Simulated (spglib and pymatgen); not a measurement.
A powder of SrCuGe is hexagonal.

Simulated powder pattern, Cu Kα, λ = 1.54184 Å (kinematic, ideal powder, no thermal factors, no anomalous dispersion; the 18 strongest lines at most, above 1 %, up to 2θ = 90°):

| 2θ (°) | I/Imax (%) |
|---|---|
| 19.00 | 7.3 |
| 31.39 | 100 |
| 38.55 | 20 |
| 43.57 | 42 |
| 47.93 | 3.6 |
| 54.68 | 20 |
| 59.57 | 32 |
| 65.31 | 12 |
| 72.39 | 17 |
| 80.01 | 6.6 |
| 81.83 | 6.1 |
| 82.64 | 2.0 |

**Question.** Index the lines and give the lattice centring and cell parameters.

**Answer.** Centring P, a = 4.1541 Å, b = 4.1541 Å, c = 4.6702 Å, α = 90.00°, β = 90.00°, γ = 120.00°. Lines: 19.00° (0001), 31.39° (1 0 -1 1), 38.55° (0002), 43.57° (1 1 -2 0), 47.93° (1 1 -2 1), 54.68° (2 0 -2 1), 59.57° (1 1 -2 2), 65.31° (1 0 -1 3), 72.39° (2 1 -3 1), 80.01° (3 0 -3 0), 81.83° (2 0 -2 3), 82.64° (0004). The structure behind the pattern has space group P-6m2 (No. 187); the lines alone need not fix it.

Coordinates from mp-1218273 of the Materials Project (computed, not measured). By spglib and pymatgen, symprec 0.01 Å.
